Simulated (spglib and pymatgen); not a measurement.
Film: Rb2NaRhF6, Fm-3m (No. 225), a = b = c = 8.6652 Å, α = β = γ = 90.00°.

Substrate: MgO, Fm-3m (No. 225), a = b = c = 4.1940 Å, α = β = γ = 90.00°; face (110).

Find a small coincidence cell for low-index faces of Rb2NaRhF6 on MgO (110), and its misfit.

Several could match; the one computed here: lattice matching after Zur and McGill, cells up to 250 Å², about 3 % in length and 1 % in angle, strain as put on the film; geometry alone, chemistry at the interface ignored.

```csv
film face,film meshes,substrate meshes,area (Å²),side 1 (Å),side 2 (Å),angle (°),strain 1 (%),strain 2 (%)
(001),none,–,–,–,–,–,–,–
(110),2,9,111.9,8.90,12.58,90.0,+2.7,+2.7
(111),none,–,–,–,–,–,–,–
(211),2,15,186.6,12.58,14.83,90.0,+2.7,-1.2
```

MgO: Structure: Materials Project mp-1265, relaxed with DFT.

Coordinates from mp-14038 of the Materials Project (computed, not measured). (spglib and pymatgen; tolerance 0.01 Å.)
